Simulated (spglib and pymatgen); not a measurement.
**NaPd3O4 in Pm-3n**

```cif
data_Na2O8Pd6
_chemical_formula_sum 'Na2 Pd6 O8'
_space_group_name_H-M_alt 'Pm-3n'
_space_group_IT_number 223
_space_group_name_Hall '-P 4n 2 3'
_cell_length_a 5.66916
_cell_length_b 5.66916
_cell_length_c 5.66916
_cell_angle_alpha 90.000
_cell_angle_beta 90.000
_cell_angle_gamma 90.000
loop_
_atom_site_label
_atom_site_type_symbol
_atom_site_symmetry_multiplicity
_atom_site_Wyckoff_symbol
_atom_site_fract_x
_atom_site_fract_y
_atom_site_fract_z
_atom_site_occupancy
Na1 Na 2 a 0.00000 0.00000 0.00000 1
Pd1 Pd 6 c 0.00000 0.50000 0.25000 1
O1 O 8 e 0.25000 0.25000 0.25000 1
```

Do the factor-group analysis of the Γ-point phonons.

Point group m-3m, 16 atoms in the primitive cell, 48 modes. Γ = 2A2g + 2Eg + 3T1g + 2T2g + A2u + Eu + 5T1u + 3T2u. Acoustic: T1u. IR active: 4T1u. Raman active: 2Eg + 2T2g. Silent: 2A2g + 3T1g + A2u + Eu + 3T2u. (Labels as in phonopy's character tables, standard setting.)

Coordinates from mp-13285 of the Materials Project (computed, not measured). Worked out with spglib and pymatgen to 0.01 Å.
